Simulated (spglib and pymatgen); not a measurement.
## Ba$_{2}$Ca$_{3}$Tl$_{2}$(CuO$_{3}$)$_{4}$ in I4/mmm

Space group I4/mmm (No. 139); a = b = 3.881 Å, c = 43.250 Å, α = β = γ = 90.00°

```csv
atom,site,symmetry,x,y,z
Ba,4e,4mm,0.0000,0.0000,0.1570
Ca,4e,4mm,0.0000,0.0000,0.0750
Ca,2a,4/mmm,0.0000,0.0000,0.0000
Tl,4e,4mm,0.0000,0.0000,0.2765
Cu,4e,4mm,0.0000,0.0000,0.4625
Cu,4e,4mm,0.0000,0.0000,0.3899
O,8g,2mm.,0.0000,0.5000,0.1110
O,8g,2mm.,0.0000,0.5000,0.0372
O,4e,4mm,0.0000,0.0000,0.2283
O,4e,4mm,0.0000,0.0000,0.3235
```

**Question.** Decompose the zone-centre vibrations into irreducible representations and say which are IR or Raman active.

**Answer.** Point group 4/mmm, 23 atoms in the primitive cell, 69 modes. Γ = 9A1g + 2B1g + 11Eg + 10A2u + 2B2u + 12Eu. Acoustic: A2u + Eu. IR active: 9A2u + 11Eu. Raman active: 9A1g + 2B1g + 11Eg. Silent: 2B2u. (Labels as in phonopy's character tables, standard setting.)

The structure is the DFT-relaxed one (GGA, GGA+U or r2SCAN) of Materials Project entry mp-556733. (spglib and pymatgen; tolerance 0.01 Å.)
